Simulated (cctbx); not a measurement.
## Occupancies in NdIn3Sn

Cell a = 10.1280 Å, b = 10.1280 Å, c = 10.1280 Å, α = 90.00°, β = 90.00°, γ = 90.00°; space group Pm-3n (no. 223); nominal formula NdIn3Sn.

Simulated single-crystal data (cctbx): Mo Kα, λ = 0.71073 Å, to d = 0.7 Å, 50 % of the full sphere, strongest reflection 5000 counts, noise from counting, a 1.5 % proportional error and a noise floor of 15 counts (s.d.); no absorption.

With every site full:

```text
Rint 0.079, 315 unique reflections to 0.70 A
cycle     R1     wR2    GooF  max shift (A)
   1  0.1350  0.2678  11.156   0.00035
   2  0.0291  0.0525   2.186   0.00000
final R1 0.0291 wR2 0.0525 GooF 2.186  parameters 11  data/parameter 28.6
atom        x        y        z      Ueq    occ   su(xyz)  su(Uiso or U11)
Nd1    0.00000  0.50000  0.75000   0.0048  1.000  0.00000  0.0003
Nd2    0.50000  0.50000  0.50000   0.0047  1.000  0.00000  0.0004
Sn1    0.75000  0.25000  0.25000   0.0055  1.000  0.00000  0.0002
In1    0.81422  0.65393  0.50000   0.0102  1.000  0.00009  0.0004
difference map: max 4.51 min -3.32 rms 0.68
Q1    0.2309  0.2309  0.2309   16    4.55  0.33 A from Sn1
Q2    0.0000  0.0000  0.0496   12    4.44  0.50 A from Nd2
Q3    0.0000  0.5000  0.2056   12    4.33  0.45 A from Nd1
Q4    0.1420  0.1420  0.1420   16    1.87  1.89 A from Sn1
Q5    0.0000  0.1846  0.2159   24    1.81  1.04 A from In1
Q6    0.1141  0.1362  0.2047   48    1.67  1.61 A from In1
```

With the occupancies of the suspect sites free, each still typed as its main element:

```text
Rint 0.079, 315 unique reflections to 0.70 A
cycle     R1     wR2    GooF  max shift (A)
   1  0.0744  0.1415   5.905   0.00054
   4  0.0155  0.0233   0.970   0.00001
final R1 0.0155 wR2 0.0232 GooF 0.968  parameters 12  data/parameter 26.2
atom        x        y        z      Ueq    occ   su(xyz)  su(Uiso or U11)
Nd1    0.00000  0.50000  0.75000   0.0069  1.000  0.00000  0.0002
Nd2    0.50000  0.50000  0.50000   0.0069  1.000  0.00000  0.0002
Sn1    0.75000  0.25000  0.25000   0.0075  1.000  0.00000  0.0001
In1    0.81425  0.65386  0.50000   0.0079  0.900  0.00004  0.0002
su of occupancy In1: 0.003
difference map: max 2.44 min -2.44 rms 0.48
Q1    0.0000  0.5000  0.1724   12    2.51  0.79 A from Nd1
Q2    0.0000  0.0000  0.0633   12    2.07  0.64 A from Nd2
Q3    0.2293  0.2293  0.2293   16    1.68  0.36 A from Sn1
Q4    0.1433  0.1433  0.1433   16    1.65  1.87 A from Sn1
Q5    0.0000  0.0949  0.2142   24    1.63  1.18 A from In1
Q6    0.1297  0.3703  0.2500   24    1.54  1.72 A from Sn1
```

**Question.** What is the disorder?

X-rays count electrons. In1 refines to 0.900(0.003), or 44.1 electrons; the site truly holds 0.9 In, 44.1 electrons, which is 0.900 of In. A value under 1 can't tell vacancies from a lighter guest, and one over 1 needs a heavier guest; chemistry or a second radiation must settle which. Occupancy correlates with U and the scale, so the match is approximate.

Freeing them takes R1 from 0.0291 to 0.0155 and GooF from 2.19 to 0.97.

This is a model crystal, built by substitution and not relaxed, with assumed displacement parameters.

Wall times of the underlying runs (cctbx, NdIn3Sn), all on 1 thread of Arm Neoverse N1, shared host:

| run | wall time |
| --- | --- |
| refinement (altered settings) | 0.5 s |
| refinement | 0.64 s |

[Middle refinement cycles are left out of these outputs.]

[Logs are printed without paths, hosts, clocks, repeated set-up lines and the standing remarks that a program may print on its own settings, such as how far it seeks lower states.]
